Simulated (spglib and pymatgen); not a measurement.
## KMn3O6: a form to analyse

An unreduced description of a crystal follows.

```yaml
crystal:
  lattice:
    - [6.55316, -2.83557, 0.00000]
    - [5.98563, -2.83557, 15.52422]
    - [0.00000, -5.67114, 0.00000]
  atoms:
    - { symbol: K, position: [0.33951, 0.59164, 0.27500] }
    - { symbol: K, position: [0.67991, 0.29044, 0.25540] }
    - { symbol: K, position: [0.83951, 0.09164, 0.60480] }
    - { symbol: K, position: [0.17991, 0.79044, 0.58520] }
    - { symbol: Mn, position: [0.31581, 0.11054, 0.81820] }
    - { symbol: Mn, position: [0.69191, 0.77204, 0.79880] }
    - { symbol: Mn, position: [0.51251, 0.94084, 0.55420] }
    - { symbol: Mn, position: [0.50691, 0.94124, 0.05680] }
    - { symbol: Mn, position: [0.32751, 0.11004, 0.31200] }
    - { symbol: Mn, position: [0.01251, 0.44084, 0.80340] }
    - { symbol: Mn, position: [0.81581, 0.61054, 0.56640] }
    - { symbol: Mn, position: [0.00691, 0.44124, 0.30600] }
    - { symbol: Mn, position: [0.20361, 0.27154, 0.04200] }
    - { symbol: Mn, position: [0.70361, 0.77154, 0.29380] }
    - { symbol: Mn, position: [0.82751, 0.61004, 0.06140] }
    - { symbol: Mn, position: [0.19191, 0.27204, 0.54820] }
    - { symbol: O, position: [0.31171, 0.31624, 0.71220] }
    - { symbol: O, position: [0.58661, 0.71974, 0.13080] }
    - { symbol: O, position: [0.81171, 0.81624, 0.47080] }
    - { symbol: O, position: [0.58451, 0.72064, 0.62570] }
    - { symbol: O, position: [0.20771, 0.06584, 0.14800] }
    - { symbol: O, position: [0.07361, 0.50634, 0.99140] }
    - { symbol: O, position: [0.80761, 0.81714, 0.96650] }
    - { symbol: O, position: [0.08661, 0.21974, 0.37380] }
    - { symbol: O, position: [0.08451, 0.22064, 0.88010] }
    - { symbol: O, position: [0.44581, 0.87574, 0.86880] }
    - { symbol: O, position: [0.43281, 0.16234, 0.48640] }
    - { symbol: O, position: [0.43491, 0.16144, 0.98010] }
    - { symbol: O, position: [0.93491, 0.66144, 0.23450] }
    - { symbol: O, position: [0.56931, 0.00704, 0.74380] }
    - { symbol: O, position: [0.06931, 0.50704, 0.49080] }
    - { symbol: O, position: [0.30761, 0.31714, 0.21970] }
    - { symbol: O, position: [0.45011, 0.87504, 0.36940] }
    - { symbol: O, position: [0.70771, 0.56584, 0.38940] }
    - { symbol: O, position: [0.95011, 0.37504, 0.11640] }
    - { symbol: O, position: [0.71181, 0.56494, 0.89370] }
    - { symbol: O, position: [0.93281, 0.66234, 0.72940] }
    - { symbol: O, position: [0.94581, 0.37574, 0.62060] }
    - { symbol: O, position: [0.21181, 0.06494, 0.64050] }
    - { symbol: O, position: [0.57361, 0.00634, 0.23960] }
```

**Question.** Determine the space group and list the independent atoms.

**Answer.** Monoclinic, point group 2/m, Pearson symbol mS80; the primitive cell holds 40 atoms. Sites, in one of the equivalent choices of origin:

Space group C2/c (No. 15); a = 13.106 Å, b = 5.671 Å, c = 15.535 Å, α = 90.00°, β = 92.09°, γ = 90.00°

```
atom  site  symmetry       x       y       z
----  ----  --------  ------  ------  ------
K       8f         1  0.0098  0.3351  0.0994
Mn      8f         1  0.2513  0.1246  0.2498
Mn      8f         1  0.2622  0.3741  0.0805
Mn      8f         1  0.2566  0.1253  0.5810
O       8f         1  0.1872  0.3735  0.1840
O       8f         1  0.1854  0.1241  0.6847
O       8f         1  0.1630  0.1266  0.3739
O       8f         1  0.3386  0.1207  0.1252
O       8f         1  0.1778  0.6215  0.0287
O       8f         1  0.1772  0.1272  0.0296
```

The structure is the DFT-relaxed one (GGA, GGA+U or r2SCAN) of Materials Project entry mp-1016190. Worked out with spglib and pymatgen to 0.01 Å.
